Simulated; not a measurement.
Bond stretch in SeH, doublet.

Methods: CASSCF(7,5)/aug-cc-pVDZ.

The active space was taken from AVAS on the full valence shells. The lowest solution found at each distance is kept, so the active orbitals can change their character along the curve. Natural occupation numbers of the active orbitals:

```
R / Å               occupations
-----  ------------------------
1.18   2.00 2.00 1.99 1.00 0.02
1.24   2.00 2.00 1.98 1.00 0.02
1.33   2.00 2.00 1.98 1.00 0.02
1.37   2.00 2.00 1.98 1.00 0.03
1.41   2.00 2.00 1.98 1.00 0.03
1.47   2.00 2.00 1.97 1.00 0.03
1.50   2.00 2.00 1.97 1.00 0.03
1.55   2.00 2.00 1.96 1.00 0.04
1.65   2.00 2.00 1.95 1.00 0.05
1.71   2.00 2.00 1.94 1.00 0.06
1.83   2.00 2.00 1.92 1.00 0.08
1.97   2.00 2.00 1.88 1.00 0.12
2.21   2.00 2.00 1.79 1.00 0.22
2.43   2.00 2.00 1.66 1.00 0.34
2.64   2.00 2.00 1.53 1.00 0.47
2.94   2.00 2.00 1.35 1.00 0.65
3.27   2.00 2.00 1.22 1.00 0.78
3.60   2.00 2.00 1.13 1.00 0.87
3.94   2.00 2.00 1.08 1.00 0.92
4.40   2.00 2.00 1.04 1.00 0.96
5.19   2.00 2.00 1.01 1.00 0.99
5.90   2.00 2.00 1.00 1.00 1.00
```
